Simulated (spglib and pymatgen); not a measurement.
## TbBi$_{2}$IO$_{4}$: one structure

```
CELL_PARAMETERS angstrom
      3.95449     0.00000     0.00000
      0.00000     3.95449     0.00000
      0.00000     0.00000     9.73719
ATOMIC_POSITIONS crystal
  Tb 0.00000 0.00000 0.00000
  Bi 0.50000 0.50000 0.25622
  Bi 0.50000 0.50000 0.74378
  I  0.00000 0.00000 0.50000
  O  0.00000 0.50000 0.85737
  O  0.00000 0.50000 0.14263
  O  0.50000 0.00000 0.85737
  O  0.50000 0.00000 0.14263
```

**Question.** Give the reciprocal lattice vectors (with 2π) and the volume of the Brillouin zone.

**Answer.** rows in 1/Å:
```
1.5889  0.0000  0.0000
0.0000  1.5889  0.0000
0.0000  0.0000  0.6453
```

Zone volume 1.629 Å⁻³.

**Question.** How many irreducible k-points remain of a Γ-centred 6×6×4 mesh, with time reversal?

**Answer.** 30 of 144.

Coordinates from mp-552857 of the Materials Project (computed, not measured). Analysis: spglib and pymatgen, 0.01 Å.
